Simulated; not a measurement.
# Sr2C (model cell, started as cuprite): a soft mode frozen in, part 2 of 3

Wanted: the energy along a soft mode of Sr2C (model cell, started as cuprite) and the structure at the end.

DFT PBE, scalar-relativistic, plane waves, PAW.

So far. Step 4 (The mode frozen in, largest atomic shift 0.45 Å): The run ends at a pressure of -1.14 GPa, with forces up to 0.67 eV/Å. Step 5 (Energy along the mode, all amplitudes (two of the runs …): The lowest of the steps tried is at 0.45 Å, 21.4 meV/atom below the parent; the bottom of the well need not coincide with a step.

The structure was built from a prototype and need not be the compound's stable phase.

### Step 6. Relaxing from the distorted cell

Starting from the lowest point found, all atoms and the cell are let go, so that strain and other modes of the same symmetry can join in.

Input file input.yaml:

```yaml
crystal:
  lattice:
    - [5.9912354486, 0.0, 0.0]
    - [0.0, 5.9912354486, 0.0]
    - [0.0, 0.0, 5.9912354486]
  atoms:
    - { symbol: C, position: [0.0531105903, 0.0, 0.0531105903] }
    - { symbol: C, position: [0.5531105903, 0.5, 0.5531105903] }
    - { symbol: Sr, position: [0.2646072746, 0.2864949794, 0.2646072746] }
    - { symbol: Sr, position: [0.7281122951, 0.75, 0.2281122951] }
    - { symbol: Sr, position: [0.7646072746, 0.2135050206, 0.7646072746] }
    - { symbol: Sr, position: [0.2281122951, 0.75, 0.7281122951] }
kpoints:
  mp_grid: { grid: [6, 6, 6] }
hamiltonian:
  xc: pbe
scf:
  occupations: { method: methfessel_paxton, width: 0.15 }
output:
  forces: true
  stress: true
  eigenvalues: true
relax:
  adjacent_minimum: "off"
  f_tol: 0.002
  max_steps: 120
  cell: { stress_tol: 0.03 }
```

On the command line:

```
> dft run input.yaml --threads 8 --pin off --max-ram 14336MiB --backend cpu --events-out ev --progress --plain --runs-dir out
```

Numbers of over 12 decimals in the logs are rounded to 6 here.

Log:

```text
[...]
Crystal: 6 atoms, lattice volume = 215.055 Å³
Basis set: ecut = 420 eV, 4169 PW (Γ), exchange–correlation on 90×90×90 points (8 copies of the dense FFT grid, shifted against one another)
Bands: 30, of which v1, the nominal top of the filled ones, is band 24 counted from 1 (23 counted from 0)
Symmetry: 4 space group operations
[...]
k-points: 52 of 216 (time reversal used)
[...]
SCF iter   1: F=—  HF=-14673.683369 eV  |F-HF|=—  |Δ(HF+E_count)|=         —  Δρ=5.02e-3  dr2=1.42e-1  ethr=1.77e-3  ⟨swp⟩=9.7  Hψ=9130  notcnv=0
[...]
SCF iter   7: F=-14673.668625 eV  HF=-14673.668625 eV  |F-HF|=1.16e-8  |Δ(HF+E_count)|=   4.48e-7  S|Δr|=    0.00e0  Δρ=4.31e-6  dr2=4.96e-8  ethr=2.08e-10  ⟨swp⟩=9.9  Hψ=8792  notcnv=0
SCF 1 converged in 7 iterations: F = -14673.668625 eV  dr2 = 4.96e-8
[...]
relax step   1: F+E_penalty+E_count = -14673.66862546 eV  Δ(F+E_penalty+E_count) = +0.000e0 eV  max|allowed force component| = 6.048e-1 eV/Å  Δτ_max = 0.0000 Å  P = -1.145 GPa  Ω = 215.055 Å³  (7 SCF iters, dr2 threshold 1.00e-7 eV, accepted)
Crystal: 6 atoms, lattice volume = 196.751 Å³
Basis set: ecut = 420 eV, 3851 PW (Γ), exchange–correlation on 90×90×90 points (8 copies of the dense FFT grid, shifted against one another)
[...]
iter 1 solved again at ethr=7.35e-4 eV; its pass at ethr=3.10e-3 eV (dr2=3.53e-1 eV) is discarded
[...]
SCF iter   7: F=-14673.905292 eV  HF=-14673.905292 eV  |F-HF|=7.94e-8  |Δ(HF+E_count)|=   1.65e-7  S|Δr|=    0.00e0  Δρ=7.83e-6  dr2=2.39e-7  ethr=1.25e-9  ⟨swp⟩=9.6  Hψ=9157  notcnv=0
SCF 2 converged in 7 iterations: F = -14673.905292 eV  dr2 = 2.39e-7
[...]
relax step   2: F+E_penalty+E_count = -14673.90529201 eV  Δ(F+E_penalty+E_count) = -2.367e-1 eV  max|allowed force component| = 4.393e-1 eV/Å  Δτ_max = 0.1935 Å  P = +0.096 GPa  Ω = 196.751 Å³  energy of the carried Pulay correction = +5.447e-3 eV  (7 SCF iters, dr2 threshold 6.00e-7 eV, accepted)
Crystal: 6 atoms, lattice volume = 187.746 Å³
Basis set: ecut = 420 eV, 3679 PW (Γ), exchange–correlation on 90×90×90 points (8 copies of the dense FFT grid, shifted against one another)
[...]
SCF iter   7: F=-14674.165940 eV  HF=-14674.165940 eV  |F-HF|=1.80e-9  |Δ(HF+E_count)|=   8.22e-7  S|Δr|=    0.00e0  Δρ=7.95e-6  dr2=2.17e-7  ethr=1.25e-9  ⟨swp⟩=8.8  Hψ=8222  notcnv=0
SCF 3 converged in 7 iterations: F = -14674.165940 eV  dr2 = 2.17e-7
relax step   3: F+E_penalty+E_count = -14674.16594007 eV  Δ(F+E_penalty+E_count) = -2.606e-1 eV  max|allowed force component| = 3.104e-1 eV/Å  Δτ_max = 0.1946 Å  P = -0.500 GPa  Ω = 187.746 Å³  energy of the carried Pulay correction = +8.309e-3 eV  (7 SCF iters, dr2 threshold 6.00e-7 eV, accepted)
[... from here on, the SCF cycles and remarks between the steps are left out ...]
relax step   4: F+E_penalty+E_count = -14674.43410683 eV  Δ(F+E_penalty+E_count) = -2.682e-1 eV  max|allowed force component| = 3.158e-1 eV/Å  Δτ_max = 0.1822 Å  P = -0.357 GPa  Ω = 177.909 Å³  energy of the carried Pulay correction = +1.159e-2 eV  (7 SCF iters, dr2 threshold 6.00e-7 eV, accepted)
relax step   5: F+E_penalty+E_count = -14674.74012188 eV  Δ(F+E_penalty+E_count) = -3.060e-1 eV  max|allowed force component| = 2.126e-1 eV/Å  Δτ_max = 0.1950 Å  P = -0.081 GPa  Ω = 168.039 Å³  energy of the carried Pulay correction = +1.504e-2 eV  (7 SCF iters, dr2 threshold 6.00e-7 eV, accepted)
relax step   6: F+E_penalty+E_count = -14674.94389515 eV  Δ(F+E_penalty+E_count) = -2.038e-1 eV  max|allowed force component| = 1.807e-1 eV/Å  Δτ_max = 0.1893 Å  P = +0.649 GPa  Ω = 160.225 Å³  energy of the carried Pulay correction = +1.791e-2 eV  (7 SCF iters, dr2 threshold 6.00e-7 eV, accepted)
relax step   7: F+E_penalty+E_count = -14675.04972076 eV  Δ(F+E_penalty+E_count) = -1.058e-1 eV  max|allowed force component| = 1.203e-1 eV/Å  Δτ_max = 0.2000 Å  P = +0.256 GPa  Ω = 158.064 Å³  energy of the carried Pulay correction = +1.873e-2 eV  (6 SCF iters, dr2 threshold 6.00e-7 eV, accepted)
relax step   8: F+E_penalty+E_count = -14675.06914007 eV  Δ(F+E_penalty+E_count) = -1.942e-2 eV  max|allowed force component| = 5.664e-2 eV/Å  Δτ_max = 0.1794 Å  P = -0.079 GPa  Ω = 160.650 Å³  energy of the carried Pulay correction = +1.775e-2 eV  (7 SCF iters, dr2 threshold 6.00e-7 eV, accepted)
relax step   9: F+E_penalty+E_count = -14675.07195247 eV  Δ(F+E_penalty+E_count) = -2.812e-3 eV  max|allowed force component| = 5.644e-2 eV/Å  Δτ_max = 0.0810 Å  P = -0.344 GPa  Ω = 161.234 Å³  energy of the carried Pulay correction = +1.753e-2 eV  (6 SCF iters, dr2 threshold 4.34e-7 eV, accepted)
relax step  10: F+E_penalty+E_count = -14675.07500864 eV  Δ(F+E_penalty+E_count) = -3.056e-3 eV  max|allowed force component| = 4.383e-2 eV/Å  Δτ_max = 0.0559 Å  P = +0.157 GPa  Ω = 159.965 Å³  energy of the carried Pulay correction = +1.801e-2 eV  (6 SCF iters, dr2 threshold 6.00e-7 eV, accepted)
relax step  11: F+E_penalty+E_count = -14675.07544234 eV  Δ(F+E_penalty+E_count) = -4.337e-4 eV  max|allowed force component| = 7.767e-3 eV/Å  Δτ_max = 0.0145 Å  P = +0.008 GPa  Ω = 160.496 Å³  energy of the carried Pulay correction = +1.781e-2 eV  (5 SCF iters, dr2 threshold 2.56e-7 eV, accepted)
relax step  12: F+E_penalty+E_count = -14675.07543623 eV  Δ(F+E_penalty+E_count) = +6.109e-6 eV  max|allowed force component| = 9.667e-4 eV/Å  Δτ_max = 0.0029 Å  P = +0.001 GPa  Ω = 160.547 Å³  energy of the carried Pulay correction = +1.779e-2 eV  (5 SCF iters, dr2 threshold 3.77e-9 eV, accepted)
relax step  13: F+E_penalty+E_count = -14675.07413949 eV  Δ(F+E_penalty+E_count) = +1.297e-3 eV  max|allowed force component| = 1.818e-3 eV/Å  Δτ_max = 0.0000 Å  P = -0.019 GPa  Ω = 160.547 Å³  stress off target by 4.85e-2 GPa  SCF on the basis re-selected at this cell (its energy is not comparable with the rows above)  (6 SCF iters)
relax step  14: F+E_penalty+E_count = -14675.07440009 eV  Δ(F+E_penalty+E_count) = -2.606e-4 eV  max|allowed force component| = 2.757e-3 eV/Å  Δτ_max = 0.0070 Å  P = +0.004 GPa  Ω = 160.230 Å³  energy of the carried Pulay correction = +1.251e-4 eV  (6 SCF iters, dr2 threshold 5.89e-9 eV, accepted)
relax step  15: F+E_penalty+E_count = -14675.07440831 eV  Δ(F+E_penalty+E_count) = -8.227e-6 eV  max|allowed force component| = 1.443e-4 eV/Å  Δτ_max = 0.0051 Å  P = +0.001 GPa  Ω = 160.229 Å³  energy of the carried Pulay correction = +1.255e-4 eV  (6 SCF iters, dr2 threshold 4.75e-10 eV, accepted)
relax step  16: F+E_penalty+E_count = -14675.07440915 eV  Δ(F+E_penalty+E_count) = -8.332e-7 eV  max|allowed force component| = 8.946e-4 eV/Å  Δτ_max = 0.0024 Å  P = +0.001 GPa  Ω = 160.227 Å³  energy of the carried Pulay correction = +1.261e-4 eV  (7 SCF iters, accepted)
relax step  17: F+E_penalty+E_count = -14675.07441696 eV  Δ(F+E_penalty+E_count) = -7.811e-6 eV  max|allowed force component| = 2.505e-3 eV/Å  Δτ_max = 0.0031 Å  P = -0.004 GPa  Ω = 160.196 Å³  energy of the carried Pulay correction = +1.382e-4 eV  (7 SCF iters, rejected (line search))
relax step  18: F+E_penalty+E_count = -14675.07441238 eV  Δ(F+E_penalty+E_count) = -3.237e-6 eV  max|allowed force component| = 1.171e-4 eV/Å  Δτ_max = 0.0004 Å  P = +0.000 GPa  Ω = 160.220 Å³  energy of the carried Pulay correction = +1.288e-4 eV  (7 SCF iters, accepted)
[...]
SCF iter   1: F=—  HF=-14675.074297 eV  |F-HF|=—  |Δ(HF+E_count)|=         —  Δρ=6.35e-6  dr2=1.02e-8  ethr=9.71e-7  ⟨swp⟩=3.5  Hψ=12996  notcnv=0
eigensolver tolerance schedule: the retry pair's looser diagonalisation over-reported the residual by 45694.77 of it (diagonalisation noise at an unbounded share of the residual, at the tolerance the schedule requests for it); recorded, not acted on — ethr = c·dr2/N_el stays at c = 1.0e-1
SCF iter   2: F=—  HF=-14675.074292 eV  |F-HF|=—  |Δ(HF+E_count)|=   5.19e-6  S|Δr|=    0.00e0  Δρ=3.74e-6  dr2=9.55e-9  ethr=2.13e-11  ⟨swp⟩=4.8  Hψ=4610  notcnv=0
[...]
SCF iter   6: F=-14675.074292 eV  HF=-14675.074292 eV  |F-HF|=5.46e-12  |Δ(HF+E_count)|=  7.28e-12  S|Δr|=    0.00e0  Δρ=5.14e-8  dr2=5.16e-12  ethr=1.00e-12  ⟨swp⟩=7.2  Hψ=7426  notcnv=0
SCF 19 converged in 6 iterations: F = -14675.074292 eV  dr2 = 5.16e-12
relax step  19: F+E_penalty+E_count = -14675.07429200 eV  Δ(F+E_penalty+E_count) = +1.204e-4 eV  max|allowed force component| = 1.167e-4 eV/Å  Δτ_max = 0.0000 Å  P = -0.001 GPa  Ω = 160.220 Å³  stress off target by 2.10e-3 GPa  SCF on the basis re-selected at this cell (its energy is not comparable with the rows above)  (6 SCF iters)
[...]
SCF converged after 6 iterations
[...]
Free energy (F): -14675.074292 eV
[...]
Internal energy: -14675.076436 eV  (E = F + TS)
E sigma→0 (E₀):  -14675.074828 eV
Entropy (-TS):   0.002144 eV (0.357 meV/atom)
Fermi energy:    7.628521 eV
Step filling:    the computed levels leave a gap of 0.0072 eV = 0.0 smearing widths at the electron count; against every level under it full and every level over it empty, smearing changes F+E_penalty+E_count by +0.484 meV and its σ→0 estimate by -0.052 meV
[...]
--- Forces (eV/Å), atoms counted from 1 ---
  atom   1  C      0.00008274     0.00006185     0.00008274
  atom   2  C      0.00008274    -0.00006185     0.00008274
  atom   3  Sr     0.00003397    -0.00011048     0.00003397
  atom   4  Sr    -0.00011671     0.00000000    -0.00011671
  atom   5  Sr     0.00003397     0.00011048     0.00003397
  atom   6  Sr    -0.00011671    -0.00000000    -0.00011671
  max |Σ_I F_I| component: 2.74e-9 eV/Å
--- Stress (GPa, compression-positive) ---
       -0.001954      -0.000000      -0.000150
       -0.000000       0.000980       0.000000
       -0.000150       0.000000      -0.001954
  P = ⅓ Tr σ = -0.0010 GPa (-0.010 kbar)
--- Band table (eV; the first three rows and the last of 52) ---
  k-point 0: bands = [... 20 lower, 6.6733, 6.7984, 7.4262, 7.4450, 7.6453, 7.7653, 9.1422, 9.9411, ... 2 higher]
  k-point 1: bands = [... 20 lower, 6.7039, 6.8977, 7.0818, 7.5453, 7.9745, 8.1710, 9.3471, 9.7974, ... 2 higher]
  k-point 2: bands = [... 20 lower, 6.7529, 6.8412, 7.1459, 7.2980, 8.7696, 8.7869, 9.6118, 9.8464, ... 2 higher]
  k-point 51: bands = [... 20 lower, 6.8617, 6.8637, 7.1438, 7.1563, 9.2653, 9.2787, 10.3164, 10.3211, ... 2 higher]
--- Relaxed structure (17 steps of the walk, 16 accepted, 2 SCFs on fresh bases) ---
  F+E_penalty+E_count = -14675.07429200 eV   max|allowed force component| = 1.167e-4 eV/Å   (the final SCF, on the basis selected at the relaxed cell)
  cell:  # Å, volume = 160.2203 Å³
    - [4.972250, 0.0, -0.00279525]
    - [0.0, 6.480546, 0.0]
    - [-0.00279525, 0.0, 4.972250]
  atoms:
    - { symbol: C, position: [0.173624, -0.056543, 0.173624] }
    - { symbol: C, position: [0.673624, 0.556543, 0.673624] }
    - { symbol: Sr, position: [0.194591, 0.333427, 0.194591] }
    - { symbol: Sr, position: [0.677615, 0.750000, 0.177615] }
    - { symbol: Sr, position: [0.694591, 0.166573, 0.694591] }
    - { symbol: Sr, position: [0.177615, 0.750000, 0.677615] }
```

Run time: 84 s. Hardware: 8 threads of Arm Neoverse V1, shared host; peak memory 0.78 GiB.

Step by step:

```
step  energy less that of the first step (eV)  largest force component (eV/Å)  pressure (GPa)  volume (Å³)
   1                                   0.0000                          0.6048           -1.14       215.05
   2                                  -0.2367                          0.4393            0.10       196.75
   3                                  -0.4973                          0.3104           -0.50       187.75
   4                                  -0.7655                          0.3158           -0.36       177.91
   5                                  -1.0715                          0.2126           -0.08       168.04
   6                                  -1.2753                          0.1807            0.65       160.22
   7                                  -1.3811                          0.1203            0.26       158.06
   8                                  -1.4005                          0.0566           -0.08       160.65
   9                                  -1.4033                          0.0564           -0.34       161.23
  10                                  -1.4064                          0.0438            0.16       159.96
  11                                  -1.4068                          0.0078            0.01       160.50
  12                                  -1.4068                          0.0010            0.00       160.55
 13*                                  -1.4055                          0.0018           -0.02       160.55
  14                                  -1.4058                          0.0028            0.00       160.23
  15                                  -1.4058                          0.0001            0.00       160.23
  16                                  -1.4058                          0.0009            0.00       160.23
  17                                  -1.4058                          0.0025            0.00       160.20
  18                                  -1.4058                          0.0001            0.00       160.22
 19*                                  -1.4057                          0.0001            0.00       160.22
```

Relaxation steps marked * repeat the geometry before them on a plane-wave basis chosen anew for their cell, so energy and pressure can jump there. Relaxation step 17 was tried and not accepted.

The run keeps the 4 symmetry operations that it works with, so distortions that break them were not tested.

```csv
cell as run,before,after,change
a (Å),5.991,4.972,-17.0 %
b (Å),5.991,6.481,+8.2 %
c (Å),5.991,4.972,-17.0 %
β (°),90.00,90.06,+0.1 %
volume (Å³/atom),35.84,26.70,-25.5 %
```

The atoms that moved most (Å, as changes of fractional coordinates times the final cell):

```
atom      dx      dy      dz  length
  C2   0.599   0.366   0.599   0.923
  C1   0.599  -0.366   0.599   0.923
 Sr3  -0.348   0.304  -0.348   0.578
 Sr5  -0.348  -0.304  -0.348   0.578
 Sr6  -0.251   0.000  -0.251   0.355
 Sr4  -0.251   0.000  -0.251   0.355
```

The relaxed structure:

```xyz
6
Lattice="4.9723 0.0000 -0.0028 0.0000 6.4805 0.0000 -0.0028 0.0000 4.9723" Properties=species:S:1:pos:R:3 pbc="T T T"
C     0.8628   -0.3664    0.8628
C     3.3475    3.6067    3.3475
Sr    0.9670    2.1608    0.9670
Sr    3.3688    4.8604    0.8813
Sr    3.4517    1.0795    3.4517
Sr    0.8813    4.8604    3.3688
```

This step gave:

- pressure: -9.76e-4 GPa
- volume per atom: 26.70 Å³

The distorted start has space group Aem2; the relaxation ends in Aem2.

### Step 7. The new phase in its own primitive cell

The relaxed structure is symmetrised, reduced to its primitive cell and relaxed tightly, as its phonons need.

input.yaml, the sections that differ from step 6:

```yaml
crystal:
  lattice:
    - [6.4805458289, 0.0, 0.0]
    - [0.0, 3.5178885125, 3.5139354341]
    - [0.0, -3.5178885125, 3.5139354341]
  atoms:
    - { symbol: C, position: [0.8065431975, 0.3263757213, 0.8263757213] }
    - { symbol: C, position: [0.1934568025, 0.8263757213, 0.3263757213] }
    - { symbol: Sr, position: [0.4165734643, 0.3054089016, 0.8054089016] }
    - { symbol: Sr, position: [0.0, 0.8223852171, 0.8223852171] }
    - { symbol: Sr, position: [0.5834265357, 0.8054089016, 0.3054089016] }
    - { symbol: Sr, position: [0.0, 0.3223852171, 0.3223852171] }
relax:
  adjacent_minimum: "off"
  f_tol: 0.001
  max_steps: 60
  cell: { stress_tol: 0.01 }
# kpoints, hamiltonian, scf, output: as in step 6
```

Log:

```text
[...]
Crystal: 6 atoms, lattice volume = 160.220 Å³
Basis set: ecut = 420 eV, 3153 PW (Γ), exchange–correlation on 90×72×72 points (8 copies of the dense FFT grid, shifted against one another)
Bands: 30, of which v1, the nominal top of the filled ones, is band 24 counted from 1 (23 counted from 0)
Symmetry: 4 space group operations
[...]
k-points: 52 of 216 (time reversal used)
[...]
- [0.0, 3.5178885125, 3.5139354341]
    - [0.0, -3.5178885125, 3.5139354341]
  atoms:
    - { symbol: C, position: [0.806543, 0.3263757213, 0.8263757213] }
    - { symbol: C, position: [0.193457, 0.8263757213, 0.3263757213] }
    - { symbol: Sr, position: [0.4165734643, 0.305409, 0.805409] }
    - { symbol: Sr, position: [0.0, 0.8223852171, 0.8223852171] }
    - { symbol: Sr, position: [0.5834265357, 0.805409, 0.305409] }
    - { symbol: Sr, position: [0.0, 0.3223852171, 0.3223852171] }
[key lines of the parts left out:]
SCF converged after 8 iterations
Free energy (F): -14675.074292 eV
Fermi energy:    7.628522 eV
P = ⅓ Tr σ = -0.0010 GPa (-0.010 kbar)
```

Wall time 9.3 s (8 threads); peak memory 0.63 GiB; 69 s of CPU time.

Little changed from the start: no atom moved by 0.005 Å and no cell edge by 0.1 %.

Numbers from this step:

* pressure: -9.75e-4 GPa

The largest force component left is 0.17 meV/Å and the pressure is -0.001 GPa, within the tolerances set. The cell now holds 26.70 Å³/atom.

(Part 2 of 3 ends here.)

[Logs are printed without paths, hosts, clocks, repeated set-up lines and the standing remarks that a program may print on its own settings, such as how far it seeks lower states.]

[Hosts, paths, dates, database ids (printed as entryN), source tags and the programs' standing remarks are cut or masked in the printed files.]
